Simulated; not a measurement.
# Ba2Ge (model cell, started as cuprite): following an unstable mode

Wanted: the energy along a soft mode of Ba2Ge (model cell, started as cuprite) and the structure at the end.

Program: an electronic-structure code. Level of theory: DFT PBEsol, scalar-relativistic, plane waves, PAW. Results are calculated unless marked as measured.

Report form: the programs' logs are mostly left out.

The structure was built from a prototype and need not be the compound's stable phase.

## 1. Starting point

Symmetry: Pn-3m, No. 224, cubic system. The conventional cell has a = 7.104 Å, b = 7.104 Å, c = 7.104 Å, α = 90.00°, β = 90.00°, γ = 90.00°. Ge has 4 Ba at 3.08 Å nearest. Nearest to Ba lie 2 Ge at 3.08 Å. Farther neighbours are not listed.

## 2. Response at finite wavevector

The cell comes from relaxations at this level that are not shown. Stability and thermal properties need the whole zone. Linear response on a 2×2×2 q mesh gives force constants as far as a supercell of that size would.

File input.yaml:

```yaml
crystal:
  lattice:
    - [7.1039125546, 0.0, 0.0]
    - [0.0, 7.1039125546, 0.0]
    - [0.0, 0.0, 7.1039125546]
  atoms:
    - { symbol: Ge, position: [0.0, 0.0, 0.0] }
    - { symbol: Ge, position: [0.5, 0.5, 0.5] }
    - { symbol: Ba, position: [0.25, 0.25, 0.25] }
    - { symbol: Ba, position: [0.75, 0.75, 0.25] }
    - { symbol: Ba, position: [0.75, 0.25, 0.75] }
    - { symbol: Ba, position: [0.25, 0.75, 0.75] }
kpoints:
  mp_grid: { grid: [6, 6, 6] }
hamiltonian:
  xc: pbesol
scf:
  occupations: { method: methfessel_paxton, width: 0.2 }
output:
  eigenvalues: true
phonons:
  method: dfpt
  qmesh: [2, 2, 2]
  temperatures: { t_max: 1000, t_step: 50 }
  qpath:
    path:
      - [[0.0, 0.0, 0.0], [0.0, 0.5, 0.0], [0.5, 0.5, 0.0], [0.0, 0.0, 0.0], [0.5, 0.5, 0.5], [0.0, 0.5, 0.0]]
      - [[0.5, 0.5, 0.5], [0.5, 0.5, 0.0]]
    npoints: 10
```

Started as:

```sh
dft run input.yaml --threads 8 --pin off --max-ram 14336MiB --backend cpu --events-out ev --progress --plain --runs-dir out
```

Run time: 3.3 min. Hardware: 8 threads of Arm Neoverse V2, shared host; peak memory 4.8 GiB.

This step gave:

- volume per atom: 59.75 Å³
- gap on the k-mesh: 0 eV
- sum-rule residual before enforcement: 6.89e-5 eV/Å²
- lowest frequency on the path: -62.05 cm⁻¹
- point group: m-3m
- highest frequency on the path or at a solved wavevector: 155.2 cm⁻¹
- highest optical mode at the zone centre (no LO-TO term): 153.3 cm⁻¹
- lowest optical zone-centre mode: -62.05 cm⁻¹
- lowest mode on the q mesh (acoustic modes at Γ apart): -62.05 cm⁻¹

Frequencies (cm⁻¹) solved at each irreducible wavevector; negative means imaginary. Frequencies by wavevector, by row:

```csv
q in reciprocal lattice units,star,mode 1,mode 2,mode 3,mode 4,mode 16,mode 17,mode 18
0 0 0,1,-62,-62,-62,0,153.3,153.3,153.3
0 0 -0.5,3,-40.5,-40.5,-24.2,-24.2,133.1,155.2,155.2
0 -0.5 -0.5,3,-35.4,-35.4,-34.9,-34.9,136.2,153.7,153.7
-0.5 -0.5 -0.5,1,-40.8,-40.8,-30.9,-30.9,154.9,154.9,154.9
```

Interpolated from a 2×2×2 q mesh. Phonon branches along the path, in cm⁻¹:

```csv
point,branch 1,branch 2,branch 3,branch 4,branch 15,branch 16,branch 17,branch 18
Γ,-62,-62,-62,0,111,153,153,153
halfway,-54,-54,-52,-5,121,147,154,154
X,-41,-41,-24,-24,133,133,155,155
halfway,-39,-39,-34,-34,135,135,154,154
M,-35,-35,-35,-35,136,136,154,154
halfway,-55,-48,-38,-21,126,145,153,154
Γ,-62,-62,-62,0,111,153,153,153
halfway,-49,-49,-22,-22,125,146,154,154
R,-41,-41,-31,-31,108,155,155,155
halfway,-42,-40,-31,-29,126,145,154,155
X,-41,-41,-24,-24,133,133,155,155
jump to R,-41,-41,-31,-31,108,155,155,155
halfway,-39,-38,-33,-33,121,149,154,154
M,-35,-35,-35,-35,136,136,154,154
```

Symmetry leaves 4 wavevectors to solve. The lowest mode among them, the acoustic zeros apart, lies at Γ and is imaginary, 62.0i cm⁻¹, so the energy falls along it.

## 3. The mode frozen in, largest atomic shift 0 Å

The mode followed lies at q = (-0.5, -0.5, -0.5) with frequency 40.8i cm⁻¹ and is 2-fold degenerate, one of the unstable modes though not the softest. At small amplitude the distorted cell has space group no. 142 by a symmetry search on the positions. The undistorted cell that holds it gives the zero of energy on the same k mesh.

System of this step: Ba2Ge (model cell, started as cuprite). Symmetry: Pn-3m, No. 224, cubic system. The conventional cell has a = 7.104 Å, b = 7.104 Å, c = 7.104 Å, α = 90.00°, β = 90.00°, γ = 90.00°. Ge has 4 Ba at 3.08 Å nearest. Nearest to Ba lie 2 Ge at 3.08 Å. Farther neighbours are not listed.

File input.yaml:

```yaml
crystal:
  lattice:
    - [7.1039125546, 7.1039125546, 0.0]
    - [7.1039125546, 0.0, 7.1039125546]
    - [7.1039125546, 0.0, -7.1039125546]
  atoms:
    - { symbol: Ge, position: [0.0, 0.0, 0.0] }
    - { symbol: Ge, position: [0.0, 0.5, 0.5] }
    - { symbol: Ge, position: [0.5, 0.25, 0.75] }
    - { symbol: Ge, position: [0.5, 0.75, 0.25] }
    - { symbol: Ba, position: [0.25, 0.125, 0.875] }
    - { symbol: Ba, position: [0.25, 0.625, 0.375] }
    - { symbol: Ba, position: [0.75, 0.125, 0.875] }
    - { symbol: Ba, position: [0.75, 0.625, 0.375] }
    - { symbol: Ba, position: [0.25, 0.625, 0.875] }
    - { symbol: Ba, position: [0.25, 0.125, 0.375] }
    - { symbol: Ba, position: [0.75, 0.125, 0.375] }
    - { symbol: Ba, position: [0.75, 0.625, 0.875] }
kpoints:
  mp_grid: { grid: [6, 6, 6] }
hamiltonian:
  xc: pbesol
scf:
  occupations: { method: methfessel_paxton, width: 0.2 }
output:
  forces: true
  stress: true
  eigenvalues: true
```

Run time: 7.1 s. Hardware: 8 threads; peak memory 3.1 GiB.

Numbers from this step:

* pressure: 0.007649 GPa
* energy from the undistorted cell: 0 meV/atom

The run ends at a pressure of 0.01 GPa.

## 4. The mode frozen in, largest atomic shift 0.6 Å

The atoms are moved along the unstable eigenvector, the largest shift by 0.6 Å, with the cell fixed.

File input.yaml:

```yaml
crystal:
  lattice:
    - [7.1039125546, 7.1039125546, 0.0]
    - [7.1039125546, 0.0, 7.1039125546]
    - [7.1039125546, 0.0, -7.1039125546]
  atoms:
    - { symbol: Ge, position: [0.0, 0.0, 0.0] }
    - { symbol: Ge, position: [0.0, 0.5, 0.5] }
    - { symbol: Ge, position: [0.5, 0.25, 0.75] }
    - { symbol: Ge, position: [0.5, 0.75, 0.25] }
    - { symbol: Ba, position: [0.1902774083, 0.1847225917, 0.875] }
    - { symbol: Ba, position: [0.3097225917, 0.5652774083, 0.375] }
    - { symbol: Ba, position: [0.8097225917, 0.125, 0.8152774083] }
    - { symbol: Ba, position: [0.6902774083, 0.625, 0.4347225917] }
    - { symbol: Ba, position: [0.1902774083, 0.625, 0.9347225917] }
    - { symbol: Ba, position: [0.3097225917, 0.125, 0.3152774083] }
    - { symbol: Ba, position: [0.8097225917, 0.0652774083, 0.375] }
    - { symbol: Ba, position: [0.6902774083, 0.6847225917, 0.875] }
kpoints:
  mp_grid: { grid: [6, 6, 6] }
hamiltonian:
  xc: pbesol
scf:
  occupations: { method: methfessel_paxton, width: 0.2 }
output:
  forces: true
  stress: true
  eigenvalues: true
```

Wall time 14 s (8 threads); peak memory 3.5 GiB; 1.8 min of CPU time.

Numbers from this step:

```
pressure                         : -0.8765 GPa
energy from the undistorted cell : -69.95 meV/atom
```

The energy, extrapolated to zero smearing, is -69.95 meV/atom against the undistorted cell.

The run ends at a pressure of -0.88 GPa, with forces up to 0.21 eV/Å.

## 5. Energy along the mode, all amplitudes (two of the runs are shown above)

An imaginary frequency means negative curvature, so the energy should fall and then rise again as anharmonic terms take over.

Numbers from this step:

- depth at the lowest point sampled: 69.95 meV/atom
- largest atomic shift at that point: 0.6 Å

The energy from the parent by largest atomic shift:

```csv
largest atomic shift (Å),energy from the parent (meV/atom)
0.000,0
0.040,-0.468
0.080,-1.86
0.140,-5.61
0.220,-13.4
0.320,-26.5
0.450,-46.9
0.600,-70.0
```

Displacement at unit largest shift by atom:

```csv
atom,x (Å),y (Å),z (Å),size
Ge1,0.000,0.000,0.000,0.000
Ge2,0.000,0.000,0.000,0.000
Ge3,0.000,0.000,0.000,0.000
Ge4,0.000,0.000,0.000,0.000
Ba5,0.000,-0.707,0.707,1.000
Ba6,0.000,0.707,-0.707,1.000
Ba7,0.000,0.707,0.707,1.000
Ba8,0.000,-0.707,-0.707,1.000
Ba9,0.000,-0.707,-0.707,1.000
Ba10,0.000,0.707,0.707,1.000
Ba11,0.000,0.707,-0.707,1.000
Ba12,0.000,-0.707,0.707,1.000
```

The lowest of the steps tried is the last one, at 0.6 Å, 70.0 meV/atom below the parent; the bottom of the well need not coincide with a step.

## 6. Relaxing from the distorted cell

Starting from the lowest point found, all atoms and the cell are let go, so that strain and other modes of the same symmetry can join in.

input.yaml, as its differences from that of step 4:

```diff
@@ -28 +28,6 @@
   eigenvalues: true
+relax:
+  adjacent_minimum: "off"
+  f_tol: 0.002
+  max_steps: 120
+  cell: { stress_tol: 0.03 }
```

Elapsed: 4.2 min, on 8 threads; peak memory 3.6 GiB; 33 min of CPU time.

Relaxation path:

```csv
step,energy less that of the first step (eV),largest force component (eV/Å),pressure (GPa),volume (Å³)
1,0.0000,0.1488,-0.88,717.01
2,-0.5380,0.1576,-0.56,674.98
3,-1.1156,0.1964,-0.29,639.36
4,-1.8693,0.2651,-0.16,610.58
5,-2.8178,0.3315,-0.14,584.49
6,-3.8363,0.3652,-0.18,559.31
7,-4.7837,0.3492,-0.15,534.16
8,-5.5381,0.2831,-0.30,517.22
9,-6.0872,0.2143,0.14,491.47
10,-6.3545,0.0906,0.13,483.71
11,-6.4261,0.0123,0.03,483.98
12,-6.4273,0.0015,0.00,484.55
13,-6.4273,0.0001,0.01,484.34
14*,-6.4262,0.0001,0.02,484.34
15,-6.4262,0.0000,0.00,484.68
16*,-6.4263,0.0000,0.00,484.68
```

Relaxation steps marked * repeat the geometry before them on a plane-wave basis chosen anew for their cell, so energy and pressure can jump there.

The run keeps the 16 symmetry operations that it works with, so distortions that break them were not tested.

```csv
cell as run,before,after,change
a (Å),10.046,9.621,-4.2 %
b (Å),10.046,9.621,-4.2 %
c (Å),10.046,9.621,-4.2 %
α (°),90.00,70.52,-21.6 %
β (°),60.00,48.18,-19.7 %
γ (°),60.00,48.18,-19.7 %
volume (Å³/atom),59.75,40.39,-32.4 %
```

The atoms that moved most (Å, as changes of fractional coordinates times the final cell):

```csv
atom,dx,dy,dz,length
Ba6,0.000,1.057,-1.057,1.495
Ba9,0.000,-1.057,-1.057,1.495
Ba11,0.000,1.057,-1.057,1.495
Ba5,0.000,-1.057,1.057,1.495
Ba12,0.000,-1.057,1.057,1.495
Ba10,0.000,1.057,1.057,1.495
Ba7,0.000,1.057,1.057,1.495
Ba8,0.000,-1.057,-1.057,1.495
```

Final coordinates:

```xyz
12
Lattice="7.8563 5.5540 0.0000 7.8563 0.0000 5.5540 7.8563 0.0000 -5.5540" Properties=species:S:1:pos:R:3 pbc="T T T"
Ge    0.0000    0.0000    0.0000
Ge    7.8563    0.0000    0.0000
Ge   11.7845    2.7770   -2.7770
Ge   11.7845    2.7770    2.7770
Ba    9.8204    0.0000   -2.7770
Ba    9.8204    2.7770    0.0000
Ba   13.7485    5.5540   -2.7770
Ba   13.7485    2.7770    0.0000
Ba   13.7485    0.0000   -2.7770
Ba    5.8922    2.7770    0.0000
Ba    9.8204    5.5540   -2.7770
Ba   17.6767    2.7770    0.0000
```

Numbers from this step:

```yaml
pressure: 2.66e-4 GPa
volume_per_atom: 40.39 Å³
```

The distorted start has space group I4_1/acd; the relaxation ends in Fm-3m.

## 7. The new phase in its own primitive cell

The relaxed structure is symmetrised, reduced to its primitive cell and relaxed tightly, as its phonons need.

System of this step: Ba2Ge (model cell, started as cuprite). The structure is cubic, space group Fm-3m (No. 225). The conventional cell has a = 7.855 Å, b = 7.855 Å, c = 7.855 Å, α = 90.00°, β = 90.00°, γ = 90.00°. Nearest to Ge lie 8 Ba at 3.40 Å. Nearest to Ba lie 4 Ge at 3.40 Å. Farther neighbours are not listed.

input.yaml, the sections that differ from step 6:

```yaml
crystal:
  lattice:
    - [0.0, 3.9275510442, 3.9275510442]
    - [3.9275510442, 0.0, 3.9275510442]
    - [3.9275510442, 3.9275510442, 0.0]
  atoms:
    - { symbol: Ge, position: [0.0, 0.0, 0.0] }
    - { symbol: Ba, position: [0.25, 0.25, 0.25] }
    - { symbol: Ba, position: [0.75, 0.75, 0.75] }
kpoints:
  mp_grid: { grid: [10, 10, 10] }
relax:
  adjacent_minimum: "off"
  f_tol: 0.001
  max_steps: 60
  cell: { stress_tol: 0.01 }
# hamiltonian, scf, output: as in step 6
```

Wall time 2.1 s (8 threads); peak memory 0.57 GiB; 14 s of CPU time.

Little changed from the start: no atom moved by 0.005 Å and no cell edge by 0.1 %.

This step gave:

```
pressure : -0.002567 GPa
```

The forces vanish by symmetry and the pressure is -0.003 GPa, within the tolerances set. The cell now holds 40.39 Å³/atom.

## 8. Modes of the new phase, k-mesh 10×10×10

A relaxed structure may still be a saddle point, so its zone-centre modes are computed. No field response is asked, since the mesh shows no gap.

input.yaml, as its differences from that of step 7:

```diff
@@ -16,9 +16,4 @@
 output:
-  forces: true
-  stress: true
   eigenvalues: true
-relax:
-  adjacent_minimum: "off"
-  f_tol: 0.001
-  max_steps: 60
-  cell: { stress_tol: 0.01 }
+phonons:
+  method: dfpt
```

The job ended after 10 s (8 threads; peak memory 1.4 GiB; 71 s of CPU time).

This step gave:

* sum-rule residual before enforcement: 1.65e-5 eV/Å²
* highest optical mode at the zone centre (no LO-TO term): 110.3 cm⁻¹
* lowest optical zone-centre mode: 73 cm⁻¹

Patterns of degenerate modes are one choice out of their space. The modes at Γ (shares of kinetic energy by element, %):

```csv
mode,frequency (cm⁻¹),symmetry,Ge %,Ba %
1,0.0,acoustic,21,79
2,0.0,acoustic,21,79
3,0.0,acoustic,21,79
4,73.0,T2g,0,100
5,73.0,T2g,0,100
6,73.0,T2g,0,100
7,110.3,T1u,79,21
8,110.3,T1u,79,21
9,110.3,T1u,79,21
```

Displacements in mode 5 (73.0 cm⁻¹), the largest set to 1:
```
Ge1  0.00  0.00  0.00
Ba2  0.00  0.45  1.00
Ba3  0.00 -0.45 -1.00
```

Displacements in mode 7 (110.3 cm⁻¹), the largest set to 1:
```
Ge1  1.00  0.00  0.00
Ba2 -0.26  0.00  0.00
Ba3 -0.26  0.00  0.00
```

Before it was imposed, the acoustic sum rule was missed by 1.7e-5 eV/Å². Small misses are needed for a sound result but don't prove that mesh and cutoff are converged. The lowest optical mode is real, 73.0 cm⁻¹.

## 9. Results

| Quantity | Value |
| --- | --- |
| unstable mode of the parent | q = (-0.5, -0.5, -0.5), 41i cm⁻¹ |
| depth at the lowest point sampled | 70.0 meV/atom |
| largest atomic shift at that point | 0.6 Å |
| space group reached (within 0.01 Å) | Fm-3m |
| energy gained over the parent (first relaxation, on the mesh of the frozen mode) | 607 meV/atom |
| volume per atom, phase reached | 40.4 Å³ |
| lowest optical zone-centre mode, phase reached | 73.0 cm⁻¹ |
| highest optical mode at the zone centre (no LO-TO term), phase reached | 110 cm⁻¹ |

Along this mode the structure falls into Fm-3m, 607 meV/atom below the parent. At the parent's cell the well is 69.95 meV/atom deep on the steps tried, with its lowest point at a shift of 0.6 Å. That is the last step tried, so the steps alone don't bracket the bottom of the well. Relaxing atoms and cell changes the gain by +536.72 meV/atom against the lowest step (energies at zero smearing). Most of the total comes from this relaxation. The new phase has no imaginary mode at the zone centre of its cell; other wavevectors were not checked. Of the 6 patterns followed to their end from this parent, this one reaches the lowest energy. Each path keeps the symmetry of its pattern, so a lower phase may lie along a pattern not tried. With no gap, or one that is small against the smearing, the frequencies hang on the k mesh and the smearing, most of all near Kohn anomalies. Spin-orbit coupling is left out, which can matter for the heavy elements here. The starting cell was built on a prototype and not taken from a measurement, so the phase need not exist.

[Logs are printed without paths, hosts, clocks, repeated set-up lines and the standing remarks that a program may print on its own settings, such as how far it seeks lower states.]

[Hosts, paths, dates, database ids (printed as entryN), source tags and the programs' standing remarks are cut or masked in the printed files.]
